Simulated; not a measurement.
# NdMnAsO: which magnetic order is lowest, part 2 of 2

Does NdMnAsO prefer parallel or opposed moments?

Plane-wave spin-polarised DFT; first run at PBE with U = 6 eV on Nd f; each input names its own settings.

So far, largest site moment (μB): step 2 (order 1, typed as ferro ++++) 3.75; step 3 (start 2: antiferro q=(0,1/2,1/2) +−+−+−+−) 3.77.

In doubt: a part-filled 4f shell, where there is one, can sit in one of many states (step 6), so energies may not be the lowest and differences between runs may mislead; couplings from runs with rigid moments are approximate, which bears on exchange couplings and what follows from them; derivatives with an open 4f shell can jump between states (in some of the runs), which bears on exchange couplings and what follows from them.

**6. Start 5: ferro ++++**

A self-consistent run from these starting moments shows which magnetic state they lead to.

The same order again, its shells started from the orbital state of the lowest run.

input.yaml reads:

```yaml
crystal:
  lattice:
    - [4.158591, 0.0, 0.0]
    - [0.0, 4.158591, 0.0]
    - [0.0, 0.0, 9.159146]
  atoms:
    - { symbol: Nd, position: [0.0, 0.5, 0.876176], spin: 3.0 }
    - { symbol: Nd, position: [0.5, 0.0, 0.123824], spin: 3.0 }
    - { symbol: Mn, position: [0.5, 0.5, 0.5], spin: 3.5 }
    - { symbol: Mn, position: [0.0, 0.0, 0.5], spin: 3.5 }
    - { symbol: As, position: [0.0, 0.5, 0.318588] }
    - { symbol: As, position: [0.5, 0.0, 0.681412] }
    - { symbol: O, position: [0.5, 0.5, 0.0] }
    - { symbol: O, position: [0.0, 0.0, 0.0] }
magnetization:
  spin_polarized: true
kpoints:
  mp_grid: { grid: [8, 8, 4] }
hamiltonian:
  xc: pbe
  hubbard:
    occupation_matrices:
      a0_more:
        matrix:
          - [0.2887, 0.0005, 0.0022, -0.0006, 0.4394, -0.0012, -0.0013]
          - [0.0005, 0.559, 0.4234, -0.003, -0.0032, -0.2123, -0.1209]
          - [0.0022, 0.4234, 0.5628, -0.0013, 0.0017, 0.1193, 0.2122]
          - [-0.0006, -0.003, -0.0013, 0.0245, -0.0022, 0.0019, 0.0011]
          - [0.4394, -0.0032, 0.0017, -0.0022, 0.7186, 0.0006, -0.0013]
          - [-0.0012, -0.2123, 0.1193, 0.0019, 0.0006, 0.443, 0.4195]
          - [-0.0013, -0.1209, 0.2122, 0.0011, -0.0013, 0.4195, 0.4452]
      a0_less:
        matrix:
          - [0.0096, 0.0, 0.0003, -0.0005, -0.0006, 0.0, -0.0004]
          - [0.0, 0.007, -0.0003, 0.0001, 0.0001, -0.0019, 0.0002]
          - [0.0003, -0.0003, 0.007, -0.0002, 0.0, -0.0001, 0.0018]
          - [-0.0005, 0.0001, -0.0002, 0.0195, 0.0, 0.0, 0.0003]
          - [-0.0006, 0.0001, 0.0, 0.0, 0.0099, 0.0, 0.0]
          - [0.0, -0.0019, -0.0001, 0.0, 0.0, 0.0118, -0.0006]
          - [-0.0004, 0.0002, 0.0018, 0.0003, 0.0, -0.0006, 0.0119]
      a1_more:
        matrix:
          - [0.2887, 0.0005, 0.0022, -0.0006, 0.4394, -0.0012, -0.0013]
          - [0.0005, 0.559, 0.4234, -0.003, -0.0032, -0.2123, -0.1209]
          - [0.0022, 0.4234, 0.5628, -0.0013, 0.0017, 0.1193, 0.2122]
          - [-0.0006, -0.003, -0.0013, 0.0245, -0.0022, 0.0019, 0.0011]
          - [0.4394, -0.0032, 0.0017, -0.0022, 0.7186, 0.0006, -0.0013]
          - [-0.0012, -0.2123, 0.1193, 0.0019, 0.0006, 0.443, 0.4195]
          - [-0.0013, -0.1209, 0.2122, 0.0011, -0.0013, 0.4195, 0.4452]
      a1_less:
        matrix:
          - [0.0096, 0.0, 0.0003, -0.0005, -0.0006, 0.0, -0.0004]
          - [0.0, 0.007, -0.0003, 0.0001, 0.0001, -0.0019, 0.0002]
          - [0.0003, -0.0003, 0.007, -0.0002, 0.0, -0.0001, 0.0018]
          - [-0.0005, 0.0001, -0.0002, 0.0195, 0.0, 0.0, 0.0003]
          - [-0.0006, 0.0001, 0.0, 0.0, 0.0099, 0.0, 0.0]
          - [0.0, -0.0019, -0.0001, 0.0, 0.0, 0.0118, -0.0006]
          - [-0.0004, 0.0002, 0.0018, 0.0003, 0.0, -0.0006, 0.0119]
    sites:
      - { site: 0, l: f, u_eff: 6.0, starting_ns: [{ spin: up, occupation_matrix: a0_more }, { spin: down, occupation_matrix: a0_less }] }
      - { site: 1, l: f, u_eff: 6.0, starting_ns: [{ spin: up, occupation_matrix: a1_more }, { spin: down, occupation_matrix: a1_less }] }
scf:
  occupations: { method: fermi_dirac, width: 0.1 }
  lower_state_search: "off"
checkpoint:
  write: ground.run
  compress: false
  write_wavefunctions: false
  write_every: 100000
```

The run is started by

```
$ dft run input.yaml --threads 4 --pin off --max-ram 8192MiB --backend cpu --events-out ev --progress --plain --runs-dir out
```

Wall time 2.8 min (4 threads of Arm Neoverse V1, shared host); peak memory 2.4 GiB.

The run ends ferromagnetic, with moments up to 3.75 μB.

It ends on the same state as the earlier run of this order.

**7. Ranking**

Lowest of the starts tried; no proof of the ground state. Ranking, by row:

| typed order | final state | order kept | energy over the lowest (meV an atom) | energy (meV a magnetic atom) | largest moment (μB) | net moment (μB a cell) | atoms |
| --- | --- | --- | --- | --- | --- | --- | --- |
| antiferro q=(0,1/2,1/2) +-+-+-+- | antiferromagnetic | yes | 0 | 0 | 3.773 | 0 | 16 |
| ferro ++++ | ferromagnetic | yes | 59.19 | 118.4 | 3.748 | 14.1 | 8 |

**8. Results**

```
lowest of the finished runs       : antiferromagnetic (typed antiferro q=(0,1/2,1/2) +−+−+−+−)
largest site moment in that state : 3.77 μB
net moment a cell in that state   : 0 μB
next state                        : ferromagnetic, 118 meV a magnetic atom higher
```

Of the runs that finished, the antiferromagnetic state from the start «antiferro q=(0,1/2,1/2) +−+−+−+−» lies lowest, with moments up to 3.77 μB, 118 meV a magnetic atom below the next, a ferromagnetic state. The moments on Nd and Mn change by no more than 1 % between the orders, so they keep their size. A coupling run on the lowest state with moments reads a negative rotation (-1502 meV a cell at q = (0.00, 0.00, -0.50) of its cell, a point of a coarse mesh), so another order, collinear or not, may lie lower; for orders in the ranking the self-consistent energies outweigh this reading. Not in the ranking, since the run did not finish: «antiferro q=(1/2,1/2,0) +−+−+−+−» and «antiferro q=(0,0,1/2) +−+−+−+−». When it was cut, «antiferro q=(1/2,1/2,0) +−+−+−+−» had a Harris–Foulkes energy 12 meV an atom below the lowest ranked state, so the ranking may miss the ground state.

**Limits.** The k meshes of the cells are not all equivalent, which blurs small differences. Only free energies at a smearing of 0.1 eV are compared; with states at the Fermi level the differences shift at zero width. Only the starts of this study were tried; further patterns, canted and longer-period orders are not in the ranking. Computed site moments are spin alone, inside a sphere; measured ones hold the orbital part as well. The cell is a computed entry of a database, at its computed volume; whether it is the phase that this substance takes at low temperature was not checked, so the results belong to this structure alone. The program's own search for lower states was off in the run that this rests on. This state has no gap, for one spin at least. Whether the real crystal is a metal was not checked: correlation or a distortion that this level or cell lacks can open a gap in such compounds, and a U can create order in a metal. Open f shells have many stationary orbital fillings and no spin–orbit coupling acts here, so the state need not be the lowest and spin-only moments miss the orbital part.

Calculation against experiment:

| quantity | measured | PBE with U = 6 eV on Nd f |
| --- | --- | --- |
| moment (Mn) (μB) | 3.6 | 3.77 (+4.8 %) |
| moment (Nd) (μB) | 1.94 | 2.88 (+48.6 %) |

Measured values from arxiv:1501.02996 (2015) and arxiv:1010.6145 (2010).

Verdict: The moment is off by +4.8 %. The moment is off by +48.6 %. No cell relaxation is part of this session.

[Logs and program files are shortened in this print: banners, set-up blocks, solver, clock and traceback lines can be left out without a mark of their own.]

[Logs are printed without paths, hosts, clocks, repeated set-up lines and the standing remarks that a program may print on its own settings, such as how far it seeks lower states.]

[Hosts, paths, dates, database ids (printed as entryN), source tags and the programs' standing remarks are cut or masked in the printed files.]

[Where a cell is said to come from a database of computed structures, the database is the Materials Project.]
